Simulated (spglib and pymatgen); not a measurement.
Total pair distribution g(r) of the ideal crystal, all pairs weighted alike, broadened by a Gaussian of σ = 0.08 Å:

(r (Å), g(r)): (2.4, 0.00); (2.5, 0.10); (2.6, 1.28); (2.7, 3.80); (2.8, 3.98); (2.9, 3.65); (3.0, 2.31); (3.1, 1.27); (3.2, 1.07); (3.3, 2.38); (3.4, 1.44); (3.5, 0.19); (3.6, 0.00); (3.7, 0.00); (3.8, 0.00); (3.9, 0.00); (4.0, 0.00); (4.1, 0.00); (4.2, 0.00); (4.3, 0.10); (4.4, 1.08); (4.5, 2.62); (4.6, 1.96); (4.7, 1.38); (4.8, 0.57); (4.9, 0.50); (5.0, 1.03); (5.1, 0.62); (5.2, 0.69); (5.3, 1.50); (5.4, 2.76); (5.5, 3.73); (5.6, 2.82); (5.7, 0.91); (5.8, 0.08); (5.9, 0.02); (6.0, 0.16)

**Question.** Which structure gives this pair distribution?
A. TiAu, P4/nmm, origin choice 1 (No. 129), a = b = 3.3223 Å, c = 6.1029 Å, α = β = γ = 90.00°
B. TiAu, Pmma (No. 51), a = 4.6151 Å, b = 2.9552 Å, c = 4.9475 Å, α = β = γ = 90.00°
C. TiAu2, I4/mmm (No. 139), a = b = 3.4373 Å, c = 8.5788 Å, α = β = γ = 90.00°
D. RbAu, Pm-3m (No. 221), a = b = c = 4.1046 Å, α = β = γ = 90.00°

**Answer.** A, TiAu, P4/nmm, origin choice 1 (No. 129), a = b = 3.3223 Å, c = 6.1029 Å, α = β = γ = 90.00°

Other candidates: RbAu, DFT-relaxed, Materials Project mp-30373; TiAu2, DFT-relaxed, Materials Project mp-1018123; TiAu, DFT-relaxed, Materials Project mp-998985.

The structure is the DFT-relaxed one (GGA, GGA+U or r2SCAN) of Materials Project entry mp-998972. Analysis: spglib and pymatgen, 0.01 Å.
